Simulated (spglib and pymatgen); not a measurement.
Cu3B5Pt9: one structure

Given:

```yaml
crystal:
  lattice:
    - [9.04621, 0.00000, 0.00000]
    - [-4.52311, 7.83425, 0.00000]
    - [0.00000, 0.00000, 2.96035]
  atoms:
    - { symbol: Cu, position: [0.45779, 0.00000, 0.00000] }
    - { symbol: Cu, position: [0.54221, 0.54221, 0.00000] }
    - { symbol: Cu, position: [0.00000, 0.45779, 0.00000] }
    - { symbol: B, position: [0.81128, 0.00000, 0.50000] }
    - { symbol: B, position: [0.18872, 0.18872, 0.50000] }
    - { symbol: B, position: [0.00000, 0.81128, 0.50000] }
    - { symbol: B, position: [0.66667, 0.33333, 0.00000] }
    - { symbol: B, position: [0.33333, 0.66667, 0.00000] }
    - { symbol: Pt, position: [0.80391, 0.53822, 0.50000] }
    - { symbol: Pt, position: [0.73431, 0.19609, 0.50000] }
    - { symbol: Pt, position: [0.46178, 0.26569, 0.50000] }
    - { symbol: Pt, position: [0.53822, 0.80391, 0.50000] }
    - { symbol: Pt, position: [0.19609, 0.73431, 0.50000] }
    - { symbol: Pt, position: [0.26569, 0.46178, 0.50000] }
    - { symbol: Pt, position: [0.17700, 0.00000, 0.00000] }
    - { symbol: Pt, position: [0.82300, 0.82300, 0.00000] }
    - { symbol: Pt, position: [0.00000, 0.17700, 0.00000] }
```

Find the space group, the conventional cell and the occupied Wyckoff positions.

Hexagonal, point group -6m2, Pearson symbol hP17; the primitive cell holds 17 atoms. Sites, in one of the equivalent choices of origin:

Space group P-62m (No. 189); a = b = 9.046 Å, c = 2.960 Å, α = β = 90.00°, γ = 120.00°

| atom | site | symmetry | x | y | z |
|---|---|---|---|---|---|
| Cu | 3f | m2m | 0.0000 | 0.4578 | 0.0000 |
| B | 3g | m2m | 0.1887 | 0.1887 | 0.5000 |
| B | 2c | -6.. | 0.3333 | 0.6667 | 0.0000 |
| Pt | 6k | m.. | 0.2657 | 0.4618 | 0.5000 |
| Pt | 3f | m2m | 0.0000 | 0.1770 | 0.0000 |

Coordinates from mp-1105186 of the Materials Project (computed, not measured). Analysis: spglib and pymatgen, 0.01 Å.
